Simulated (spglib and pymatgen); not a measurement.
Space group Pnma (No. 62); a = 10.8904 Å, b = 6.1745 Å, c = 5.0688 Å, α = β = γ = 90.00°

```tsv
atom	site	symmetry	x	y	z
Li	4a	-1	0.0000	0.0000	0.0000
In	4c	.m.	0.2278	0.7500	0.4927
Ge	4c	.m.	0.0870	0.2500	0.4417
O	8d	1	0.1661	0.0322	0.2729
O	4c	.m.	0.0940	0.2500	0.7860
O	4c	.m.	0.4411	0.2500	0.2105
```

All O atoms are moved by 0.15 Å along [010], the rest is kept.

Task: Which space group has the crystal after this change?

Result: Orthorhombic, point group mm2 (order 4, from 8), Pearson symbol oP28. Sites in one of the equivalent settings:

Space group Pna2₁ (No. 33); a = 10.890 Å, b = 5.069 Å, c = 6.174 Å, α = 90.00°, β = 90.00°, γ = 90.00°

```tsv
atom	site	symmetry	x	y	z
Li	4a	1	0.0000	0.0000	0.0000
In	4a	1	0.2278	0.4927	0.7500
Ge	4a	1	0.0870	0.4417	0.2500
O	4a	1	0.1661	0.2729	0.4435
O	4a	1	0.1661	0.2729	0.0079
O	4a	1	0.0940	0.7860	0.2257
O	4a	1	0.4411	0.2105	0.2257
```

The structure is the DFT-relaxed one (GGA, GGA+U or r2SCAN) of Materials Project entry mp-17854. Worked out with spglib and pymatgen to 0.01 Å.
